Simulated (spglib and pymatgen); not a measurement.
Ni5P2 structure problem

Space group P6₃cm (No. 185); a = b = 6.547 Å, c = 12.240 Å, α = β = 90.00°, γ = 120.00°

```
atom  site  symmetry       x       y       z
----  ----  --------  ------  ------  ------
Ni      2a       3.m  0.0000  0.0000  0.0745
Ni      4b       3..  0.3333  0.6667  0.4369
Ni      6c       ..m  0.2351  0.2351  0.4038
Ni      6c       ..m  0.6175  0.6175  0.3050
Ni      6c       ..m  0.3061  0.3061  0.1960
Ni      6c       ..m  0.6151  0.6151  0.0882
P       2a       3.m  0.0000  0.0000  0.2685
P       4b       3..  0.3333  0.6667  0.2320
P       6c       ..m  0.3248  0.3248  0.0023
```

Primitive lattice vectors (Å):
```
 6.5474   0.0000   0.0000
-3.2737   5.6702   0.0000
 0.0000   0.0000  12.2396
```

Problem. Give the reciprocal lattice vectors (with 2π) and the volume of the Brillouin zone.

Solution. rows in 1/Å:
```
0.9596  0.5541  0.0000
0.0000  1.1081  0.0000
0.0000  0.0000  0.5133
```

Zone volume 0.5459 Å⁻³.

Problem. Reduce the Γ-centred 4×4×2 Monkhorst–Pack mesh by symmetry and time reversal: how many points are left?

Solution. 8 of 32.

Problem. Which high-symmetry points and path would a band plot use?

Solution. This is not unique; one that fits is the path of Hinuma et al. (seekpath, lattice type hP2): Γ–M, M–K, K–Γ, Γ–A, A–L, L–H, H–A, L–M, H–K.

```json
[
 {"point": "Γ", "k1": "0.0000", "k2": "0.0000", "k3": "0.0000"},
 {"point": "M", "k1": "0.5000", "k2": "0.0000", "k3": "0.0000"},
 {"point": "K", "k1": "0.3333", "k2": "0.3333", "k3": "0.0000"},
 {"point": "A", "k1": "0.0000", "k2": "0.0000", "k3": "0.5000"},
 {"point": "L", "k1": "0.5000", "k2": "0.0000", "k3": "0.5000"},
 {"point": "H", "k1": "0.3333", "k2": "0.3333", "k3": "0.5000"}
]
```

Structure: Materials Project mp-1200923, relaxed with DFT. Analysis: spglib and pymatgen, 0.01 Å.
